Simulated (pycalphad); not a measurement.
Computed with pycalphad from the COST 507 light-alloy database (1999), at 1 atm. The database dates from 1999; later assessments differ in places, in temperatures and in the compounds included. Amounts are mole fractions of atoms.

**Question.** Give the equilibrium state of Al-1.29Fe (at.%) at 650 K.

**Answer.** 
```
T = 650.00 K, P = 101325 Pa, N = 1 mol of atoms
G = -23752 J/mol, H = 7806 J/mol, S = 48.55 J/(mol K)  (SER reference)
chemical potentials (J/mol): Al -22376, Fe -129030
phase             fraction      x(Al)      x(Fe)
FCC_A1              0.9453     1.0000   3.66e-06
AL13FE4             0.0547     0.7643     0.2357
```

**Question.** Give the equilibrium state of Al-1.29Fe (at.%) at 950 K.

**Answer.** liquid, fraction 0.992, with 1.1 Fe at.%; AL13FE4, fraction 0.008, with 23.7 Fe at.%.

Database names, with the compositions (at.%) that they take in these runs: AL13FE4: Al 76 Fe 24. FCC_A1 is fcc.
